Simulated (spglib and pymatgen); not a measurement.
# Na2Mn2Se3 in C2/c

Space group C2/c (No. 15); a = 15.485 Å, b = 13.912 Å, c = 7.277 Å, α = 90.00°, β = 117.49°, γ = 90.00°

```
atom  site  symmetry       x       y       z
----  ----  --------  ------  ------  ------
Na      8f         1  0.1037  0.0842  0.6432
Na      4e         2  0.0000  0.7206  0.2500
Na      4e         2  0.0000  0.4299  0.2500
Mn      8f         1  0.1815  0.2633  0.2582
Mn      8f         1  0.2902  0.0760  0.2030
Se      8f         1  0.1110  0.1138  0.0458
Se      8f         1  0.1335  0.7199  0.0512
Se      8f         1  0.1440  0.4247  0.0651
```

Q: Do the factor-group analysis of the Γ-point phonons.

A: Point group 2/m, 28 atoms in the primitive cell, 84 modes. Γ = 20Ag + 22Bg + 20Au + 22Bu. Acoustic: Au + 2Bu. IR active: 19Au + 20Bu. Raman active: 20Ag + 22Bg. Silent: none. (Labels as in phonopy's character tables, standard setting.)

Structure: Materials Project mp-29745, relaxed with DFT. Worked out with spglib and pymatgen to 0.01 Å.
